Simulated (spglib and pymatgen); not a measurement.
Pr2MnNiO6: monoclinic, a = 5.4752 Å, b = 5.5882 Å, c = 9.5139 Å, α = 90.00°, β = 125.12°, γ = 90.00°.

### Question
Give the spacings of the planes (3 -2 3) and (-2 1 1) and the angle between them.

### Answer
d(3 -2 3) = 0.989 Å, d(-2 1 1) = 2.344 Å, angle between normals 147.4°; both lie in the zone [-5 -9 -1].

### Question
Compute d for (031) and (2 2 -1) and their interplanar angle.

### Answer
d(031) = 1.812 Å, d(2 2 -1) = 1.897 Å, angle between normals 44.2°; both lie in the zone [-5 2 -6].

### Question
Give the spacings of the planes (2 0 -1) and (0 2 -1) and the angle between them.

### Answer
d(2 0 -1) = 2.583 Å, d(0 2 -1) = 2.630 Å, angle between normals 96.4°; both lie in the zone [112].

Structure: Materials Project mp-1209751, relaxed with DFT. Analysis: spglib and pymatgen, 0.01 Å.
